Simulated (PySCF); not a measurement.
Gas-phase reaction: Si₃O₃ + 3 OH + 3 SiH₃ → 6 H₂SiO

Energies from PySCF (xtb for GFN2), thermal terms from the rigid-rotor harmonic-oscillator model, ideal gas at 1 bar. † marks an energy on the PBE0/def2-TZVP geometry and frequencies; other levels use their own. 6-31G* has spherical d functions here. Open shells (unrestricted): OH (multiplicity 2), SiH₃ (multiplicity 2); the rest are closed-shell singlets. GFN2 has no spin-polarisation term. Spin-orbit splitting is ignored; it lowers the true energy and changes the entropy of OH. Si₃O₃, H₂SiO: computed as isolated molecules; such fragments, hydroxides, amides, oligomers or adducts are transient or little studied in the gas.

```tsv
level	ΔH°(298 K), kJ
BLYP/def2-TZVP†	[?]
GFN2-xTB	-2051
HF/6-31G*	53
PBE/def2-TZVP†	-582
PBE0/def2-QZVP†	[?]
r2SCAN/def2-TZVP†	-502
ωB97X-V/def2-TZVP†	[?]
```

Q: Complete the blanks.

A: 
- BLYP/def2-TZVP†, ΔH°(298 K), kJ: -615
- PBE0/def2-QZVP†, ΔH°(298 K), kJ: -447
- ωB97X-V/def2-TZVP†, ΔH°(298 K), kJ: -509
